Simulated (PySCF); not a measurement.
C2H3BO3, SMILES O=C1COB1O.

Geometry: PBE0-D3(BJ)/def2-SVP. This is a generated structure with no PubChem entry under its InChIKey; it may be hypothetical. Other conformers were not sampled.

All values below come from CAM-B3LYP/def2-TZVP in PySCF.

Gas-phase values at a fixed geometry.

Computed frontier levels, gap, dipole moment and polarisability:
```json
{
  "highest_occupied_level": "-8.67 eV",
  "lowest_empty_level": "-0.75 eV",
  "orbital_gap": "7.93 eV",
  "dipole_moment": "0.34 D",
  "quadrupole, principal values (traceless, Buckingham form, about the centre of nuclear charge)": "-16.63, 3.98, 12.64 D·Å",
  "mean_static_polarisability": "42.6 bohr³ (6.31 Å³)",
  "polarisability_principal_values": "31.1, 46.2, 50.5 bohr³"
}
```
